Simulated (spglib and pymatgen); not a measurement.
```cif
data_Cl24Cs8K4Nd4
_chemical_formula_sum 'K4 Cs8 Nd4 Cl24'
_space_group_name_H-M_alt 'Fm-3m'
_space_group_IT_number 225
_space_group_name_Hall '-F 4 2 3'
_cell_length_a 11.53447
_cell_length_b 11.53447
_cell_length_c 11.53447
_cell_angle_alpha 90.000
_cell_angle_beta 90.000
_cell_angle_gamma 90.000
loop_
_atom_site_label
_atom_site_type_symbol
_atom_site_symmetry_multiplicity
_atom_site_Wyckoff_symbol
_atom_site_fract_x
_atom_site_fract_y
_atom_site_fract_z
_atom_site_occupancy
K1 K 4 b 0.50000 0.50000 0.50000 1
Cs1 Cs 8 c 0.25000 0.25000 0.25000 1
Nd1 Nd 4 a 0.00000 0.00000 0.00000 1
Cl1 Cl 24 e 0.00000 0.00000 0.23705 1
```

Task: With the formal charges Cs +1, K +1, Nd +3, Cl -1, give the electrostatic site potentials and the Ewald energy per formula unit.

Result: Ewald energy -68.66 eV per Cs2KNdCl6 (-6624 kJ/mol). Potentials: K (4b) -9.97 V, Cs (8c) -6.71 V, Nd (4a) -21.11 V, Cl (24e) 8.43 V (zero of potential: the cell average). This is the point-charge term alone, without repulsion, polarisation or covalency.

The structure is the DFT-relaxed one (GGA, GGA+U or r2SCAN) of Materials Project entry mp-1112753. By spglib and pymatgen, symprec 0.01 Å.
